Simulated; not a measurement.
Molecule: Au$_{3}$, net charge 0, doublet state. The spin state was set by rule; other spins were not relaxed. SMILES: [Au][Au][Au]
Geometry from a B3LYP-D3(BJ)/def2-TZVP optimisation:
```xyz
3

Au    -0.0013    -0.0083    -0.7396
Au     2.3527     0.0054     0.3657
Au    -2.3514     0.0028     0.3738
```
Charge 0, spin multiplicity 2.

Computed values are from the program. Valence correlation only, unless marked. Open shells are spin-unrestricted. No spin-orbit coupling. The frozen core is the preceding noble-gas configuration, with the filled d and f shells of earlier blocks. In def2 rows, elements after Kr have scalar-relativistic effective core potentials. CBS marks a two-point X^-3 extrapolation of the correlation energy; Hartree-Fock from the larger set. The bracket is a focal-point correction in the basis named.

| Quantity | Value |
|---|---|
| atomisation energy De | 319.1 kJ/mol at RI-MP2/CBS(def2-TZVPPD,def2-QZVPPD)+[CCSD(T)-MP2]/def2-SVPD |
| total energy | -405.6992 Eh at RI-MP2/CBS(def2-TZVPPD,def2-QZVPPD)+[CCSD(T)-MP2]/def2-SVPD |
| dipole moment | 0.50 D at CCSD(T)/def2-SVPD |
| T1 diagnostic | 0.028 at CCSD/def2-SVPD |
